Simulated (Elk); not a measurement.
## Collinear magnetic orders of LaCr with Elk

Aim: find out whether LaCr carries moments, and which collinear order costs least.

Calculated with Elk 11.2.3 (patched build); LDA (Perdew-Wang); all-electron APW+lo, Dirac cores, scalar-relativistic bands.

This is a report of a sequence of runs, with most program output left out.

## (1) The starting structure

It takes space group Pm-3m (No. 221, cubic). The conventional cell has a = 3.545 Å, b = 3.545 Å, c = 3.545 Å, α = 90.00°, β = 90.00°, γ = 90.00°. Nearest to La lie 8 Cr at 3.07 Å. Nearest to Cr lie 8 La at 3.07 Å. invented: ScCo (Pm-3m) with La for Sc, Cr for Co. Farther neighbours are not listed.

The cell is a made-up one and need not be a known phase.

The settings of this session are not all sound (see the inputs), so it shows what such settings give, not the properties of the crystal.

## (2) Order 1, typed as ferro +

Parallel moments need no larger cell; this start tests for a ferromagnetic state only.

The last three numbers of an atom's line are a seed field in its sphere. It points against the wanted moment and shrinks by the factor reducebf each loop.

Contents of elk.in:

```
tasks
  0

xctype
  3

rgkmax
  5.5

nempty
  20

swidth
  0.003

reducebf
  0.5

epsengy
  1e-05

maxscl
  100

lmaxi
  3

spinpol
  .true.

sppath
  './'

avec
  6.69999751869 0.00000000000 0.00000000000
  0.00000000000 6.69999751869 0.00000000000
  0.00000000000 0.00000000000 6.69999751869

atoms
  2
  'La.in'
  1
  0.5000000000 0.5000000000 0.5000000000   0.000000 0.000000 0.000000
  'Cr.in'
  1
  0.0000000000 0.0000000000 0.0000000000   0.000000 0.000000 -0.187500

ngridk
  4 4 4
```

On the command line:

```console
$ OMP_NUM_THREADS=2 elk
```

It took 79 s on 2 threads of Intel Xeon Platinum 8375C at 2.90GHz (Ice Lake), shared host; peak memory 0.11 GiB.

Read from the output:

- density of states at the Fermi level: 3.969 states/eV/cell
- moment between the spheres: 0.2548 μB
- magnetization: 2.941 μB
- final state: ferromagnetic
- largest moment: 2.702 μB

After 23 cycles the largest moment stands at 2.70 μB.

## (3) Start 2: antiferro q=(0,0,1/2) +-

An opposed order shows whether the pairs that it reverses prefer unlike signs.

The cell is doubled to 4 atoms to hold this order. Its mesh is chosen so that both cells sample the same points.

Contents of elk.in:

```
tasks
  0

xctype
  3

rgkmax
  5.5

nempty
  20

swidth
  0.003

reducebf
  0.5

epsengy
  1e-05

maxscl
  100

lmaxi
  3

spinpol
  .true.

sppath
  './'

avec
  6.69999751869 0.00000000000 0.00000000000
  0.00000000000 6.69999751869 0.00000000000
  0.00000000000 0.00000000000 13.39999503739

atoms
  2
  'La.in'
  2
  0.5000000000 0.5000000000 0.2500000000   0.000000 0.000000 0.000000
  0.5000000000 0.5000000000 0.7500000000   0.000000 0.000000 0.000000
  'Cr.in'
  2
  0.0000000000 0.0000000000 0.0000000000   0.000000 0.000000 -0.187500
  0.0000000000 0.0000000000 0.5000000000   0.000000 0.000000 0.187500

ngridk
  4 4 2
```

On the command line:

```console
$ OMP_NUM_THREADS=2 elk
```

Wall time 8.9 min (2 threads); peak memory 0.19 GiB; 18 min of CPU time.

Spin moment in the muffin-tin sphere by atom:

```csv
atom,spin moment in the muffin-tin sphere (μB)
La1,0.00
La2,0.00
Cr3,3.07
Cr4,-3.07
```

Read from the output:

```
density of states at the Fermi level : 4.110 states/eV/cell
moment between the spheres           : 0 μB
magnetization                        : 0 μB
final state                          : antiferromagnetic
```

It lies 45.6 meV a seeded atom under the first start, and its largest moment is 3.07 μB against 2.70 μB.

## (4) Start 3: antiferro q=(1/2,1/2,1/2) +-

This order needs a doubled cell of 4 atoms. Its mesh is chosen so that both cells sample the same points.

Contents of elk.in:

```
tasks
  0

xctype
  3

rgkmax
  5.5

nempty
  20

swidth
  0.003

reducebf
  0.5

epsengy
  1e-05

maxscl
  100

lmaxi
  3

spinpol
  .true.

sppath
  './'

avec
  13.39999503739 0.00000000000 0.00000000000
  6.69999751869 6.69999751869 0.00000000000
  6.69999751869 0.00000000000 6.69999751869

atoms
  2
  'La.in'
  2
  0.7500000000 0.5000000000 0.5000000000   0.000000 0.000000 0.000000
  0.2500000000 0.5000000000 0.5000000000   0.000000 0.000000 0.000000
  'Cr.in'
  2
  0.0000000000 0.0000000000 0.0000000000   0.000000 0.000000 -0.187500
  0.5000000000 0.0000000000 0.0000000000   0.000000 0.000000 0.187500

ngridk
  2 4 4
```

On the command line:

```console
$ OMP_NUM_THREADS=2 elk
```

Wall time 3.7 min (2 threads); peak memory 0.19 GiB.

Spin moment in the muffin-tin sphere by atom:

```csv
atom,spin moment in the muffin-tin sphere (μB)
La1,0.00
La2,0.00
Cr3,3.08
Cr4,-3.08
```

Read from the output:

```
density of states at the Fermi level : 2.898 states/eV/cell
moment between the spheres           : 0 μB
magnetization                        : 0 μB
final state                          : antiferromagnetic
```

It lies 133 meV a seeded atom under the first start, and its largest moment is 3.08 μB against 2.70 μB.

## (5) Order 4, typed as antiferro q=(0,1/2,1/2) +-

Another pattern of signs weighs the neighbour shells otherwise.

This order needs a doubled cell of 4 atoms. Its mesh is chosen so that both cells sample the same points.

Contents of elk.in:

```
tasks
  0

xctype
  3

rgkmax
  5.5

nempty
  20

swidth
  0.003

reducebf
  0.5

epsengy
  1e-05

maxscl
  100

lmaxi
  3

spinpol
  .true.

sppath
  './'

avec
  6.69999751869 0.00000000000 0.00000000000
  0.00000000000 13.39999503739 0.00000000000
  0.00000000000 6.69999751869 6.69999751869

atoms
  2
  'La.in'
  2
  0.5000000000 0.0000000000 0.5000000000   0.000000 0.000000 0.000000
  0.5000000000 0.5000000000 0.5000000000   0.000000 0.000000 0.000000
  'Cr.in'
  2
  0.0000000000 0.0000000000 0.0000000000   0.000000 0.000000 -0.187500
  0.0000000000 0.5000000000 0.0000000000   0.000000 0.000000 0.187500

ngridk
  4 2 4
```

On the command line:

```console
$ OMP_NUM_THREADS=2 elk
```

It took 8.9 min on 2 threads; peak memory 0.19 GiB; 17 min of CPU time.

Read from the output:

- density of states at the Fermi level: 4.791 states/eV/cell
- moment between the spheres: 0 μB
- magnetization: 0 μB
- final state: antiferromagnetic
- largest moment: 3.007 μB

It lies 85.7 meV a seeded atom under the first start, and its largest moment is 3.01 μB against 2.70 μB.

## (6) Order 5, typed as no spin polarisation

A run without seeds gives the energy of the state without moments.

Contents of elk.in:

```
tasks
  0

xctype
  3

rgkmax
  5.5

nempty
  20

swidth
  0.003

epsengy
  1e-05

maxscl
  100

lmaxi
  3

sppath
  './'

avec
  6.69999751869 0.00000000000 0.00000000000
  0.00000000000 6.69999751869 0.00000000000
  0.00000000000 0.00000000000 6.69999751869

atoms
  2
  'La.in'
  1
  0.5000000000 0.5000000000 0.5000000000   0.000000 0.000000 0.000000
  'Cr.in'
  1
  0.0000000000 0.0000000000 0.0000000000   0.000000 0.000000 0.000000

ngridk
  4 4 4
```

On the command line:

```console
$ OMP_NUM_THREADS=2 elk
```

It took 5.5 s on 2 threads; peak memory 0.06 GiB.

Read from the output:

```
density of states at the Fermi level : 7.631 states/eV/cell
final state                          : non-magnetic (no spin polarisation)
```

It lies 409 meV a seeded atom over the first start.

## (7) The states side by side

These are free energies at a smearing of 0.0816 eV, so its entropy term is in the differences. They are divided by the number of seeded atoms, so that cells of unlike size compare. Wavevectors q in the names are fractions of the reciprocal vectors of the first run's cell.

Orders:

```csv
start,final state,typed order kept,energy over the lowest (meV a seeded atom),largest sphere moment (μB),net moment (μB a primitive cell),DOS at the Fermi level (states/eV a primitive cell),mesh matched,CPU time (s)
ferro +,ferromagnetic,yes,132.9,2.702,2.941,3.969,yes,146.2
"antiferro q=(0,0,1/2) +-",antiferromagnetic,yes,87.38,3.071,0,2.055,yes,1060
"antiferro q=(1/2,1/2,1/2) +-",antiferromagnetic,yes,0,3.085,0,1.449,yes,420.2
"antiferro q=(0,1/2,1/2) +-",antiferromagnetic,yes,47.27,3.007,0,2.396,yes,996.3
no spin polarisation,non-magnetic,-,541.6,0,0,7.631,yes,8.32
```

## (8) Outcome

```json
{
 "lowest state found": "antiferromagnetic (typed antiferro q=(1/2,1/2,1/2) +-)",
 "largest site moment": "3.08 μB",
 "next state": "antiferromagnetic, 47.3 meV a seeded atom higher",
 "energy gained by spin polarisation": "542 meV a seeded atom"
}
```

**Reading.** The lowest state found is antiferromagnetic, reached from the start antiferro q=(1/2,1/2,1/2) +-, with moments up to 3.08 μB. The next state costs 47 meV a seeded atom. Forming the largest moments gains far more than ordering them, so they should outlast the ordering temperature. This is the lowest of 5 finished starts, no proof of the ground state.

[Logs and program files are shortened in this print: banners, set-up blocks, solver, clock and traceback lines can be left out without a mark of their own.]

[Logs are printed without paths, hosts, clocks, repeated set-up lines and the standing remarks that a program may print on its own settings, such as how far it seeks lower states.]

[Hosts, paths, dates, database ids (printed as entryN), source tags and the programs' standing remarks are cut or masked in the printed files.]

[Where a cell is said to come from a database of computed structures, the database is the Materials Project.]
